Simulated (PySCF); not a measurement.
Homolysis of single bonds, series SiH2(OH)-X. All species are isolated molecules in the gas phase. One relaxed conformer stands for each flexible species; it need not be the lowest. Strings in code marks are SMILES.

Method: PBE-D3(BJ)/def2-TZVP // PBE0-D4/def2-TZVP run with PySCF. 

| species | highest occupied spin orbital (eV) |
|---|---|
| radical fragment (`C[CH2]`) | (withheld) |
| whole molecule (`O[SiH2]Cl` (H–O–Si–Cl torsion 61°)) | – |
| radical fragment (`[SiH2]I`) | -5.32 |
| radical fragment (`[O][SiH2]O` (O–Si–O–H torsion 179°)) | -7.25 |
| whole molecule (`N#C[SiH2]O`) | – |
| radical fragment (`[C](C)=O`) | -4.22 |

### Question
Some entries are withheld; supply them.

### Answer

- radical fragment (`C[CH2]`), highest occupied spin orbital (eV): -4.54
